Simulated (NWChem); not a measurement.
|  | SMILES | formula | geometry optimised at |
|---|---|---|---|
| A | O[SiH2]/C=C/Cl | C2H5ClOSi | PBE0/def2-SVP |
| B | C(/[SiH2]F)=C/Cl | C2H4ClFSi | PBE0/def2-SVP |
| C | C=C[SiH](F)Cl | C2H4ClFSi | PBE0/def2-SVP |
| D | C=C(Cl)[SiH2]F | C2H4ClFSi | PBE0/def2-SVP |

### Question
Rank by dipole moment, lowest first, as NWChem gives it at M06-2X/def2-TZVP. Flexible species stand in one conformer each, which need not be the lowest.

### Answer
D (0.39 D), A (1.10 D), B (1.59 D), C (2.54 D)
